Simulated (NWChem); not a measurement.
```tsv
	SMILES	formula	geometry optimised at
A	[SiH3][O][Cd][Cl]	CdSiH3OCl	PBE-D3(BJ)/def2-SVP
B	[CH3][Hf]([CH3])=[S]	C2H6HfS	PBE0/def2-SVP
C	COB([SiH3])Cl	CH6BClOSi	PBE-D3(BJ)/def2-SVP
D	C[Si](N)(O)O	CH7NO2Si	PBE0/def2-SVP
```

Problem. Rank by dipole moment, lowest first, as NWChem gives it at PBE/def2-SVP; def2 core potentials past Kr. Flexible species stand in one conformer each, which need not be the lowest.

Solution. A (0.18 D), D (1.78 D), C (2.41 D), B (5.49 D)
